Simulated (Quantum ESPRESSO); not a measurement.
Na$_{2}$LiTlF$_{6}$, space group Fm-3m (No. 225):

```
CELL_PARAMETERS angstrom
      0.00000     4.17574     4.17574
      4.17574     0.00000     4.17574
      4.17574     4.17574     0.00000
ATOMIC_POSITIONS crystal
  Na 0.25000 0.25000 0.25000
  Na 0.75000 0.75000 0.75000
  Li 0.50000 0.50000 0.50000
  Tl 0.00000 0.00000 0.00000
  F  0.25977 0.25977 0.74023
  F  0.74023 0.74023 0.25977
  F  0.74023 0.25977 0.25977
  F  0.25977 0.74023 0.74023
  F  0.25977 0.74023 0.25977
  F  0.74023 0.25977 0.74023
```
The cell comes from the Materials Project (a computed structure). It is Na2LiTlF6 in Fm-3m; whether this form has been observed was not checked. Stability against distortions was not tested.

| site | Wyckoff letter | site symmetry |
|---|---|---|
| Na | c | -43m |
| Li | b | m-3m |
| Tl | a | m-3m |
| F | e | 4mm |

Cores are frozen. Against all-electron runs on small test molecules, this scheme's |Vzz| missed by −6 to +4 % (−29 % in KF) on F.

Question: Where does symmetry force the field gradient to vanish or to be axial, and what does a PBE PAW density (pw.x of a modified build of Quantum ESPRESSO, JTH datasets) with the all-electron reconstruction of Petrilli and co-workers give?

Answer: 
| site | by symmetry | Vzz (a.u.) | η_Q |
|---|---|---|---|
| Na | vanishes (cubic site) | 0 | – |
| Li | vanishes (cubic site) | 0 | – |
| Tl | vanishes (cubic site) | 0 | – |
| F | axial, η = 0 (an axis of order 3 or more) | 0.977 | 0.00 |
